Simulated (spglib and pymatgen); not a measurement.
PrMgIn in P-62m

Space group P-62m (No. 189); a = b = 7.745 Å, c = 4.797 Å, α = β = 90.00°, γ = 120.00°

```json
[
 {"atom": "Pr", "site": "3f", "symmetry": "m2m", "x": "0.0000", "y": "0.5713", "z": "0.0000"},
 {"atom": "Mg", "site": "3g", "symmetry": "m2m", "x": "0.7589", "y": "0.7589", "z": "0.5000"},
 {"atom": "In", "site": "2d", "symmetry": "-6..", "x": "0.3333", "y": "0.6667", "z": "0.5000"},
 {"atom": "In", "site": "1a", "symmetry": "-62m", "x": "0.0000", "y": "0.0000", "z": "0.0000"}
]
```

Problem. Expand the sites to the full conventional cell.

Solution. 9 atoms, in fractional coordinates:

```
atom       x       y       z
----  ------  ------  ------
Pr    0.0000  0.5713  0.0000
Pr    0.4287  0.4287  0.0000
Pr    0.5713  0.0000  0.0000
Mg    0.0000  0.2411  0.5000
Mg    0.2411  0.0000  0.5000
Mg    0.7589  0.7589  0.5000
In    0.3333  0.6667  0.5000
In    0.6667  0.3333  0.5000
In    0.0000  0.0000  0.0000
```

The structure is the DFT-relaxed one (GGA, GGA+U or r2SCAN) of Materials Project entry mp-1205949. Worked out with spglib and pymatgen to 0.01 Å.
